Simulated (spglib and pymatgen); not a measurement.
An unreduced description of a crystal follows.

```
NaPr2RuO6
1.0
    5.58388    -6.00227     0.00000
  -11.04965     0.00000     8.04043
   -5.58388     0.00000     0.00000
Na O Pr Ru
2 12 4 2
Direct
  0.45557   0.81516   0.12521
  0.95557   0.31516   0.12521
  0.67461   0.74791   0.14344
  0.00384   0.58426   0.51837
  0.23653   0.88241   0.10698
  0.78275   0.86623   0.55848
  0.12839   0.76409   0.69194
  0.62839   0.36623   0.90412
  0.40730   0.08426   0.42183
  0.90730   0.04606   0.73205
  0.17461   0.38241   0.54506
  0.73653   0.24791   0.70536
  0.50384   0.54606   0.82859
  0.28275   0.26409   0.34630
  0.38402   0.56185   0.08005
  0.52712   0.06847   0.17037
  0.88402   0.56847   0.02727
  0.02712   0.06185   0.22315
  0.95557   0.81516   0.12521
  0.45557   0.31516   0.12521
```

**Question.** Reduce this cell to its standard setting and name the space group.

**Answer.** Monoclinic, point group 2/m, Pearson symbol mP20; the primitive cell holds 20 atoms. Sites, in one of the equivalent choices of origin:

Space group P2₁/c (No. 14); a = 5.5839 Å, b = 6.0023 Å, c = 9.7223 Å, α = γ = 90.00°, β = 124.21°

```tsv
atom	site	symmetry	x	y	z
Na	2a	-1	0.0000	0.0000	0.0000
Pr	4e	1	0.2269	0.5716	0.2467
Ru	2d	-1	0.5000	0.0000	0.5000
O	4e	1	0.8428	0.3272	0.0511
O	4e	1	0.6140	0.4517	0.2309
O	4e	1	0.2681	0.2810	0.4328
```

The structure is the DFT-relaxed one (GGA, GGA+U or r2SCAN) of Materials Project entry mp-542512. Worked out with spglib and pymatgen to 0.01 Å.
